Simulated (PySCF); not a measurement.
Gas-phase reaction: 2 Ge(CH₃)₄ + 3 GeH₂ ⇌ 5 CH₃GeH₃ + 3 C

Computed with PySCF and rigid-rotor harmonic-oscillator thermochemistry at 1 bar. † marks an energy on the PBE0/def2-TZVP geometry and frequencies; other levels use their own. 6-31G* has spherical d functions here. Open shells (unrestricted): C (multiplicity 3, electronic degeneracy 9); the rest are closed-shell singlets. Spin-orbit splitting is ignored; it lowers the true energy and changes the entropy of C. B3LYP is the form with VWN-RPA correlation. Ge: all electrons, no relativistic terms. GeH₂: computed as isolated molecules; such fragments, hydroxides, amides, oligomers or adducts are transient or little studied in the gas. The harmonic model lacks anharmonicity and excited electronic states, which grow with temperature; levels with a mode under 35 cm⁻¹ are left out. Internal rotation in Ge(CH₃)₄, CH₃GeH₃ is treated as a harmonic vibration of one conformer, which makes the entropy rough.

ΔH° and ΔS° at 298 K: B3LYP/6-31G* 1800 kJ, 402 J/K; B3LYP/def2-TZVP† 1779 kJ, 404 J/K; HF/6-31G* 1215 kJ, 410 J/K; M06-2X/def2-TZVP† 1844 kJ, 404 J/K.

With the heat capacities included, give log10 K (1 bar) at 1200, 1400, 1600, 1800, 2000 K from B3LYP/6-31G*, B3LYP/def2-TZVP†, HF/6-31G*, M06-2X/def2-TZVP†.


```csv
T (K),B3LYP/6-31G*,B3LYP/def2-TZVP†,HF/6-31G*,M06-2X/def2-TZVP†
1200,-56.9,-56.0,-31.2,-58.9
1400,-45.6,-44.9,-23.5,-47.3
1600,-37.2,-36.5,-17.8,-38.7
1800,-30.6,-30.0,-13.3,-31.9
2000,-25.3,-24.8,-9.7,-26.5
```
